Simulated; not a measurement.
# G0W0 on several functionals: BaNaYWO6 (F-43m)

How much of the starting functional survives in the G0W0 gap of BaNaYWO6 (F-43m)?

Calculated with an electronic-structure code; G0W0 on several functionals, plane waves, PAW.

Report form: the programs' logs are mostly left out.

In doubt: masses and optical values from hybrid runs of this build are listed as unsure, which bears on the screening that GW takes from such a start.

## (1) The structure

Symmetry: F-43m, No. 216, cubic system. Conventional cell: a = 8.414 Å, b = 8.414 Å, c = 8.414 Å, α = 90.00°, β = 90.00°, γ = 90.00°. Nearest to Na lie 12 O at 2.98 Å. Nearest to Ba lie 12 O at 2.98 Å. Nearest to Y lie 6 O at 2.25 Å. Nearest to W lie 6 O at 1.96 Å. O has 1 W at 1.96 Å and 1 Y at 2.25 Å and 2 Ba at 2.98 Å and 2 Na at 2.98 Å nearest. Farther neighbours and most contacts between anions are not listed.

The cell and positions are those that the Materials Project relaxed with its own functionals (PBE, PBE+U or r2SCAN), kept fixed. Spin-orbit coupling is left out unless a step names it.

## (2) G0W0 on LDA

Now the one-shot GW correction: screening in the RPA, then the self-energy of the levels asked for. This step takes PAW set soft_1 files.

This step: G0W0 on LDA, plane waves, PAW; PAW set soft_1.

File input.yaml:

```yaml
crystal:
  lattice:
    - [0.0, 4.20678254, 4.20678254]
    - [4.20678254, 0.0, 4.20678254]
    - [4.20678254, 4.20678254, 0.0]
  atoms:
    - { symbol: Na, position: [0.25, 0.25, 0.25] }
    - { symbol: Ba, position: [0.75, 0.75, 0.75] }
    - { symbol: "Y", position: [0.5, 0.5, 0.5] }
    - { symbol: W, position: [0.0, 0.0, 0.0] }
    - { symbol: O, position: [0.7675462, 0.2324538, 0.2324538] }
    - { symbol: O, position: [0.2324538, 0.7675462, 0.7675462] }
    - { symbol: O, position: [0.7675462, 0.7675462, 0.2324538] }
    - { symbol: O, position: [0.2324538, 0.2324538, 0.7675462] }
    - { symbol: O, position: [0.2324538, 0.7675462, 0.2324538] }
    - { symbol: O, position: [0.7675462, 0.2324538, 0.7675462] }
kpoints:
  mp_grid: { grid: [4, 4, 4] }
hamiltonian:
  xc: lda
  pseudopotentials: { kind: paw, paw: { folder: soft_1 }, xc_functional: pbe }
scf:
  occupations: { method: fixed }
gw:
  n_empty_bands: 816
  ecut_chi: 180.0
  qp_bands: [v3, c3]
  qp_kpoints: band_edges
  screening: { model: contour_deformation }
```

Started as:

```bash
$ dft run input.yaml --threads 2 --pin off --max-ram 92160MiB --backend cuda --events-out ev --progress --plain --runs-dir out --devices 1 --max-vram 13GiB
```

Run time: 65 s. Hardware: 1 × NVIDIA H100 80GB HBM3 (shared by 6 runs) with 2 threads of AMD EPYC 7R13 (Zen 3), shared host; peak memory 2.6 GiB; 98 s of CPU time.

This step gave:

```
bands summed                                 : 856
RPA ε∞ on this mesh (eigenvalues)            : 4.600, 4.600, 4.600
plane waves in the screening matrix          : 869
q-points in the mesh                         : 64
G0W0 gap on the mesh                         : 3.826 eV
k of the valence top                         : 0, 0, 0
k of the conduction bottom                   : 0, -0.5, -0.5
starting gap on the mesh                     : 2.299 eV
Z at the valence top                         : 0.7157
Z at the conduction bottom                   : 0.7849
least direct G0W0 gap on the computed points : 3.855 eV
```

The gap on the mesh goes from 2.30 eV to 3.83 eV, a correction of +1.53 eV. Between the two edge states, bare exchange in place of the xc potential would open the gap by 10.42 eV, and correlation takes back 8.89 eV.

## (3) G0W0 on PBE

One-shot GW remembers its start. Another functional's orbitals and levels show by how much.

This step: G0W0 on PBE, plane waves, PAW; PAW set soft_1.

input.yaml, as its differences from that of step 2:

```diff
@@ -19,4 +19,4 @@
 hamiltonian:
-  xc: lda
-  pseudopotentials: { kind: paw, paw: { folder: soft_1 }, xc_functional: pbe }
+  xc: pbe
+  pseudopotentials: { kind: paw, paw: { folder: soft_1 } }
 scf:
```

Wall time 69 s (1 × NVIDIA H100 80GB HBM3 (shared by 6 runs) with 2 threads); peak memory 2.6 GiB.

This step gave:

* bands summed: 856
* RPA ε∞ on this mesh (eigenvalues): 4.426, 4.426, 4.426
* plane waves in the screening matrix: 869
* q-points in the mesh: 64
* G0W0 gap on the mesh: 3.730 eV
* k of the valence top: 0, 0, 0
* k of the conduction bottom: 0, -0.5, -0.5
* starting gap on the mesh: 2.427 eV
* Z at the valence top: 0.7180
* Z at the conduction bottom: 0.7859
* least direct G0W0 gap on the computed points: 3.759 eV

Against the run with 4×4×4 mesh, 816 empty bands, screening to 180 eV, PAW set soft_1 files on LDA, the gap moves by −0.10 eV, while the start moved by +0.13 eV.

## (4) G0W0 on HSE06

This step: G0W0 on HSE06, plane waves, PAW; PAW set soft_1.

input.yaml, as its differences from that of step 3:

```diff
@@ -19,3 +19,3 @@
 hamiltonian:
-  xc: pbe
+  xc: hse06
   pseudopotentials: { kind: paw, paw: { folder: soft_1 } }
```

Elapsed: 99 s, on 1 × NVIDIA H100 80GB HBM3 (shared by 6 runs) with 2 threads; peak memory 2.9 GiB; 2.2 min of CPU time.

This step gave:

```yaml
bands_summed: 856
rpa_eps_infinity_on_this_mesh_eigenvalues: 3.520, 3.520, 3.520
plane_waves_in_the_screening_matrix: 869
g0w0_gap_on_the_mesh: 4.267 eV
k_of_the_valence_top: 0, 0, 0
k_of_the_conduction_bottom: 0, -0.5, -0.5
starting_gap_on_the_mesh: 3.752 eV
least_direct_g0w0_gap_on_the_computed_points: 4.297 eV
```

Against the run with 4×4×4 mesh, 816 empty bands, screening to 180 eV, PAW set soft_1 files on PBE, the gap moves by +0.54 eV, while the start moved by +1.32 eV.

## (5) The starts together

All on the 4×4×4 mesh with 816 empty bands and screening to 180 eV. Times are wall times on 1 × NVIDIA H100 80GB HBM3 (shared by 6 runs) with 2 threads of AMD EPYC 7R13 (Zen 3), shared host, good to a factor of about two.

```csv
start,starting gap (eV),shift (eV),G0W0 gap (eV),RPA ε∞ (harmonic mean),"Z (valence, conduction)",time
LDA,2.30,+1.53,3.83,4.60,"0.72, 0.78",65 s
PBE,2.43,+1.30,3.73,4.43,"0.72, 0.79",69 s
HSE06,3.75,+0.51,4.27,3.52,"0.76, 0.82",99 s
```

The parts of the quasiparticle energy at the two band edges (eV; QP = start + Σx + Σc − Vxc):

```csv
run,edge,start,Σx,Σc,Vxc,Z,QP
LDA,valence top,7.21,-25.61,4.37,-20.72,0.72,6.70
LDA,conduction bottom,9.51,-13.16,-4.52,-18.69,0.78,10.53
PBE,valence top,7.60,-25.70,4.45,-20.61,0.72,6.96
PBE,conduction bottom,10.03,-13.27,-4.42,-18.35,0.79,10.69
HSE06,valence top,6.55,-25.73,3.99,-21.70,0.76,6.51
HSE06,conduction bottom,10.30,-12.95,-4.27,-17.70,0.82,10.78
```

For a hybrid start, Vxc holds its share of exact exchange.

## (6) Summary of results

```json
{
 "G0W0@LDA": "3.83 eV (start 2.30 eV)",
 "G0W0@PBE": "3.73 eV (start 2.43 eV)",
 "G0W0@HSE06": "4.27 eV (start 3.75 eV)",
 "known limits": "not at the basis limit; no spin-orbit coupling"
}
```

The starting gaps span 1.45 eV and the G0W0 gaps 0.54 eV. Between LDA and HSE06, 0.44 eV of the 1.45 eV survives, 30 %. The order is not kept throughout: PBE starts 0.13 eV above LDA and ends 0.10 eV below it, so orbitals matter beside the gap. HSE06 screens less than LDA (ε∞ 3.52 against 4.60). Of the 0.44 eV by which its G0W0 gap is higher, the correlation part gives +0.63 eV, and exchange with the one-particle terms, which follow the orbitals, −0.19 eV. The smallest correction, +0.51 eV, is on HSE06, the start nearest to reproducing itself. Bands and cutoff are finite, so the gap is not at the basis limit. The miss can reach some tenths of an eV and take either sign; the mesh is an error of its own. The many-body steps are scalar-relativistic: spin-orbit coupling is not in them.

[Paths, hosts, dates, memory and timing lines, banners, echoed tables and standing remarks are left out of the program output.]

[Logs are printed without paths, hosts, clocks, repeated set-up lines and the standing remarks that a program may print on its own settings, such as how far it seeks lower states.]

[Runs of the session that timed out or met a known fault of the program may be left out.]

[Cells called generated may have been cut or substituted from an entry of the Crystallography Open Database or the Materials Project.]

[Hosts, paths, dates, database ids (printed as entryN), source tags and the programs' standing remarks are cut or masked in the printed files.]
